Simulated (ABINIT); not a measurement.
## Convergence study of the k-point mesh for Si (R-3m, 2 atoms in the cell)

```xyz
2
Lattice="0.0000 2.7074 2.7074 2.7074 0.0000 2.7074 2.7074 2.7074 0.0000" Properties=species:S:1:pos:R:3 pbc="T T T"
Si     0.0289     0.0289     0.0289
Si     1.3537     1.3537     1.3537
```

Computed with PBEsol, PAW (JTH v2.0 PBE PAW, files made for PBE) (plane waves; ABINIT 10.0.3).

Base settings: pseudos = [Si.GGA_PBE-JTH.xml]; ecut = 544 eV; pawecutdg = 1088 eV; pawxcdev = 0; ixc = -116133; occopt = 3; tsmear = 0.01 eV; ngkpt = 4 4 4; nshiftk = 1; shiftk = 0 0 0.

The second cell is the first with its lattice scaled by 0.98.

Only quantities that move along the ladder and can be compared are tabulated.

The count of work is k-points × plane waves × bands × iterations; it is no time. Core times come from one kind of shared machine, to one figure; runs under 30 s give none.

The starting cell has typed, rounded lattice constants, without a prior relaxation at this level. Its lattice was rescaled by up to half a per cent. One atom was moved a little off its site on purpose. The potentials were made for another functional than the one used.

| ngkpt | free energy less the last step's (meV/atom) | energy of the compressed cell less the first (meV/atom) | pressure (GPa) | largest difference of a force vector from the last step's (eV/Å) | gap on the mesh (eV) | count of work / last | core time / last (rough) |
|---|---|---|---|---|---|---|---|
| 2 2 2 | 1324.35 | 96.16 | 9.29 | 0.211 | 0.206 | 0.0046 | – |
| 3 3 3 | 324.21 | 48.20 | 3.18 | 0.067 | 0.412 | 0.015 | – |
| 4 4 4 | 99.82 | 36.90 | 1.77 | 0.026 | 0.344 | 0.041 | – |
| 5 5 5 | 34.57 | 33.29 | 1.32 | 0.011 | 0.300 | 0.073 | – |
| 6 6 6 | 12.94 | 32.01 | 1.17 | 0.005 | 0.364 | 0.13 | 0.2 |
| 7 7 7 | 5.11 | 31.54 | 1.12 | 0.002 | 0.295 | 0.18 | 0.1 |
| 8 8 8 | 2.08 | 31.37 | 1.10 | 0.001 | 0.348 | 0.30 | 0.3 |
| 9 9 9 | 0.85 | 31.30 | 1.09 | 0.000 | 0.304 | 0.38 | 0.3 |
| 10 10 10 | 0.33 | 31.28 | 1.09 | 0.000 | 0.310 | 0.58 | 0.5 |
| 11 11 11 | 0.10 | 31.27 | 1.09 | 0.000 | 0.314 | 0.77 | 0.8 |
| 12 12 12 | 0.00 | 31.26 | 1.09 | 0.000 | 0.299 | 1.0 | 1 |

Coarsest ngkpt that holds the forces within 0.005 eV/Å of the last step, with all finer ones: 6 6 6, at 0.13 of the last step's count of work and about 0.2 of the last step's time; the step before is off by 0.011 eV/Å.

Coarsest ngkpt that holds the pressure within 0.1 GPa of the last step, with all finer ones: 6 6 6, at 0.13 of the last step's count of work and about 0.2 of the last step's time; the step before is off by 0.23 GPa.

The energy difference between the two cells stays within 1 meV/atom of the last step's from 6 6 6 on, the total only from 9 9 9 on: much of the error is common to both cells and cancels.

The gap on the mesh jumps up and down from mesh to mesh; it is no smooth measure of convergence.
